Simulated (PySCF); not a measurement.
# Worked example: entropy of an ideal gas

Si(Cl)2(Br)(Me) (CH₃BrCl₂Si), SMILES [Si](Cl)(Br)(Cl)C.

The structure is a stationary point at PBE-D3(BJ)/def2-SVP.

PBE-D3(BJ)/def2-SVP (PySCF) gives the harmonic wavenumbers 127, 135, 162, 184, 197, 204, 376, 521, 571, 733, 784, 788, 1218, 1370, 1371, 2985, 3095, 3098 cm⁻¹ and the rotational temperatures 0.0804, 0.0511, 0.0421 K. The molar mass is 193.92 g/mol, the symmetry number 1, the spin multiplicity 1.

Q: Work out the entropy at 298.15 K and 1 atm in the rigid-rotor, harmonic-oscillator model.

A: 
Translation (Sackur–Tetrode at 1 atm): S = R[1.5 ln M + 2.5 ln T − 1.16487] = 174.4 J/(mol K).
Rotation: q = (√π/σ) T^1.5/√(θA θB θC) = 694000, S = R[ln q + 3/2] = 124.3 J/(mol K).
Vibration: with u = 1.4388 ν/T, each mode gives R[u/(e^u − 1) − ln(1 − e^−u)]:
| ν (cm⁻¹) | modes | u | S (J/(mol K)) |
|---|---|---|---|
| 127 | 1 | 0.61 | 12.51 |
| 135 | 1 | 0.65 | 12.02 |
| 162 | 1 | 0.78 | 10.57 |
| 184 | 1 | 0.89 | 9.57 |
| 197 | 1 | 0.95 | 9.04 |
| 204 | 1 | 0.98 | 8.77 |
| 376 | 1 | 1.81 | 4.42 |
| 521 | 1 | 2.51 | 2.54 |
| 571 | 1 | 2.76 | 2.10 |
| 733 | 1 | 3.54 | 1.13 |
| 784 | 1 | 3.78 | 0.92 |
| 788 | 1 | 3.80 | 0.91 |
| 1218 | 1 | 5.88 | 0.16 |
| 1370 | 1 | 6.61 | 0.09 |
| 1371 | 1 | 6.62 | 0.08 |
The stiffer modes add less than 0.005 each. Sum 74.8 J/(mol K).
Spin: R ln 1 = 0.0 J/(mol K).
Total 373.6 J/(mol K); the program's own thermochemistry gives 373.6. Translation makes up 47 % and vibration 20 %. Anharmonicity, hindered rotation and orbital degeneracy are left out.
